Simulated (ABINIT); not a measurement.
# Input and output of a self-consistent single point for MgO (Fm-3m, 2 atoms in the cell) (ABINIT)

Method of the run: PBE, norm-conserving pseudopotentials (PseudoDojo nc-sr-05 PBE standard) (plane waves; ABINIT).

Input:

```
# MgO, PseudoDojo nc-sr-05 PBE standard
pp_dirpath "./"
pseudos "Mg.upf, O.upf"
acell 2.9769195488 2.9769195488 2.9769195488 Angstrom
rprim
        -0.0000000000    0.7071067812    0.7071067812
         0.7071067812   -0.0000000000    0.7071067812
         0.7071067812    0.7071067812    0.0000000000
natom 2
ntypat 2
znucl 12 8
typat 1 2
xred
         0.0000000000    0.0000000000    0.0000000000
         0.5000000000    0.5000000000    0.5000000000
ecut 42
occopt 3
tsmear 0.01 eV
nband 13
kptopt 1
ngkpt 7 7 7
nshiftk 1
shiftk 0 0 0
nstep 60
tolvrs 1.0e-12
prtwf 0
prtden 0
prtvol 1
enunit 2
```

The program printed (abridged):

```
 Symmetries : space group Fm -3 m (#225); Bravais cF (face-center cubic)

 -outvars: echo values of preprocessed input variables --------
            acell      5.6255626669E+00  5.6255626669E+00  5.6255626669E+00 Bohr
             ecut      4.20000000E+01 Hartree
           enunit           2
              ixc     -101130
         kptrlatt        7    0    0      0    7    0      0    0    7
          kptrlen      3.93789387E+01
            natom           2
            nband          13
            ngfft          36      36      36
             nkpt          20
            nstep          60
             nsym          48
           ntypat           2
           occopt           3
            rprim     -0.0000000000E+00  7.0710678120E-01  7.0710678120E-01
                       7.0710678120E-01 -0.0000000000E+00  7.0710678120E-01
                       7.0710678120E-01  7.0710678120E-01  0.0000000000E+00
          spgroup         225
           tolvrs      1.00000000E-12
           tsmear      3.67493254E-04 Hartree
            typat      1  2
             xred      0.0000000000E+00  0.0000000000E+00  0.0000000000E+00
                       5.0000000000E-01  5.0000000000E-01  5.0000000000E-01
            znucl       12.00000    8.00000

== DATASET  1 ==================================================================

 Real(R)+Recip(G) space primitive vectors, cartesian coordinates (Bohr,Bohr^-1):
 R(1)=  0.0000000  3.9778735  3.9778735  G(1)= -0.1256953  0.1256953  0.1256953
 R(2)=  3.9778735  0.0000000  3.9778735  G(2)=  0.1256953 -0.1256953  0.1256953
 R(3)=  3.9778735  3.9778735  0.0000000  G(3)=  0.1256953  0.1256953 -0.1256953
 Unit cell volume ucvol=  1.2588759E+02 bohr^3
 Angles (23,13,12)=  6.00000000E+01  6.00000000E+01  6.00000000E+01 degrees

 getcut: wavevector=  0.0000  0.0000  0.0000  ngfft=  36  36  36
         ecut(hartree)=     42.000   => boxcut(ratio)=   2.19355

12 -101130 1 -1 1510                          pspcod,pspxc,lmax,lloc,mmax
     nproj     2     2     0

12 -101130 2 -1 936                           pspcod,pspxc,lmax,lloc,mmax
     nproj     2     2     1

   2.46782587E+02                                ecore*ucvol(ha*bohr**3)

_setup2: Arith. and geom. avg. npw (full set) are    1636.994    1636.980

--- !BeginCycle
solver: {iscf: 7, nstep: 60, nline: 4, wfoptalg: 0, }
tolerances: {tolvrs: 1.00E-12, }
...

     iter   Etot(hartree)      deltaE(h)  residm     vres2
 ETOT  1  -75.936036739225    -7.594E+01 8.798E-02 5.164E+02
 ETOT  2  -75.953449756047    -1.741E-02 3.411E-03 4.581E+02
 ETOT  3  -76.050084200398    -9.663E-02 3.579E-03 5.638E+00
 ETOT  4  -76.051100449082    -1.016E-03 1.291E-04 9.687E-03
 ETOT  5  -76.051100788764    -3.397E-07 6.780E-06 4.448E-04
 ETOT  6  -76.051100876684    -8.792E-08 1.658E-06 3.045E-05
 ETOT  7  -76.051100879993    -3.310E-09 9.027E-08 9.767E-07
 ETOT  8  -76.051100880098    -1.050E-10 2.404E-08 6.058E-08
 ETOT  9  -76.051100880109    -1.071E-11 1.280E-09 1.910E-10
 ETOT 10  -76.051100880109     2.842E-14 3.532E-10 3.978E-13

 At SCF step   10       vres2   =  3.98E-13 < tolvrs=  1.00E-12 =>converged.

 Cartesian components of stress tensor (hartree/bohr^3)
  sigma(1 1)= -1.61358179E-04  sigma(3 2)=  0.00000000E+00
  sigma(2 2)= -1.61358179E-04  sigma(3 1)=  0.00000000E+00
  sigma(3 3)= -1.61358179E-04  sigma(2 1)=  0.00000000E+00

 ----iterations are completed or convergence reached----

 reduced coordinates (array xred) for    2 atoms
       0.000000000000      0.000000000000      0.000000000000
       0.500000000000      0.500000000000      0.500000000000
 cartesian forces (eV/Angstrom) at end:
    1     -0.00000000000000    -0.00000000000000    -0.00000000000000
    2     -0.00000000000000    -0.00000000000000    -0.00000000000000
 frms,max,avg= 0.0000000E+00 0.0000000E+00   0.000E+00  0.000E+00  0.000E+00 e/A
 length scales=  5.625562666865  5.625562666865  5.625562666865 bohr
              =  2.976919548800  2.976919548800  2.976919548800 angstroms
 Fermi (or HOMO) energy (hartree) =   0.31529   Average Vxc (hartree)=  -0.41930
 Eigenvalues (hartree) for nkpt=  20  k points:
 kpt#   1, nband= 13, wtk=  0.00292, kpt=  0.0000  0.0000  0.0000 (reduced coord)
  -2.48472   -1.26292   -1.26292   -1.26292   -0.45780    0.17412    0.17412    0.17412
   0.34985    0.76092    0.76092    0.76092    0.89963
      occupation numbers for kpt#   1
   2.00000    2.00000    2.00000    2.00000    2.00000    2.00000    2.00000    2.00000
   0.00000    0.00000    0.00000    0.00000    0.00000
 prteigrs : prtvol=0 or 1, do not print more k-points.

 Fermi (or HOMO) energy (eV) =   8.57951   Average Vxc (eV)= -11.40972
 Eigenvalues (   eV  ) for nkpt=  20  k points:
 kpt#   1, nband= 13, wtk=  0.00292, kpt=  0.0000  0.0000  0.0000 (reduced coord)
 -67.61278  -34.36585  -34.36585  -34.36585  -12.45728    4.73800    4.73800    4.73800
   9.51998   20.70563   20.70563   20.70563   24.48024
 prteigrs : prtvol=0 or 1, do not print more k-points.

--- !EnergyTerms
comment             : Components of total free energy in Hartree
kinetic             :  4.53254759614504E+01
hartree             :  2.07475067964468E+01
xc                  : -1.22487205263211E+01
Ewald energy        : -4.74065594595746E+01
psp_core            :  1.96034094170541E+00
local_psp           : -6.37192465567187E+01
non_local_psp       : -2.07098980370972E+01
internal            : -7.60511008801090E+01
'-kT*entropy'       :  2.50878584706553E-16
total_energy        : -7.60511008801090E+01
total_energy_eV     : -2.06945569902423E+03
band_energy         : -1.27647036963267E+01
...

-Cartesian components of stress tensor (GPa)         [Pressure=  4.7473E+00 GPa]
- sigma(1 1)= -4.74732073E+00  sigma(3 2)=  0.00000000E+00
- sigma(2 2)= -4.74732073E+00  sigma(3 1)=  0.00000000E+00
- sigma(3 3)= -4.74732073E+00  sigma(2 1)=  0.00000000E+00

 Calculation completed.
```

The run converged in 10 iterations.

The starting cell has typed, rounded lattice constants, without a prior relaxation at this level. With a pressure of about 5 GPa the cell is away from its equilibrium volume at this level.
